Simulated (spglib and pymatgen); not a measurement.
# SrMg2 structure problem

```yaml
crystal:
  lattice:
    - [6.50677, 0.00000, 0.00000]
    - [-3.25338, 5.63503, 0.00000]
    - [0.00000, 0.00000, 10.23334]
  atoms:
    - { symbol: Sr, position: [0.33333, 0.66667, 0.93955] }
    - { symbol: Sr, position: [0.66667, 0.33333, 0.06045] }
    - { symbol: Sr, position: [0.66667, 0.33333, 0.43955] }
    - { symbol: Sr, position: [0.33333, 0.66667, 0.56045] }
    - { symbol: Mg, position: [0.83386, 0.16614, 0.75000] }
    - { symbol: Mg, position: [0.16614, 0.83386, 0.25000] }
    - { symbol: Mg, position: [0.66772, 0.83386, 0.25000] }
    - { symbol: Mg, position: [0.33228, 0.16614, 0.75000] }
    - { symbol: Mg, position: [0.83386, 0.66772, 0.75000] }
    - { symbol: Mg, position: [0.16614, 0.33228, 0.25000] }
    - { symbol: Mg, position: [0.00000, 0.00000, 0.50000] }
    - { symbol: Mg, position: [0.00000, 0.00000, 0.00000] }
```

Question: Convert this structure to an XYZ file.

Answer: 
```xyz
12
Lattice="6.5068 0.0000 0.0000 -3.2534 5.6350 0.0000 0.0000 0.0000 10.2333" Properties=species:S:1:pos:R:3 pbc="T T T"
Sr     0.0000     3.7567     9.6147
Sr     3.2534     1.8783     0.6186
Sr     3.2534     1.8783     4.4981
Sr     0.0000     3.7567     5.7353
Mg     4.8852     0.9362     7.6750
Mg    -1.6318     4.6988     2.5583
Mg     1.6318     4.6988     2.5583
Mg     1.6216     0.9362     7.6750
Mg     3.2534     3.7626     7.6750
Mg     0.0000     1.8724     2.5583
Mg     0.0000     0.0000     5.1167
Mg     0.0000     0.0000     0.0000
```

Structure: Materials Project mp-2572, relaxed with DFT. Analysis: spglib and pymatgen, 0.01 Å.
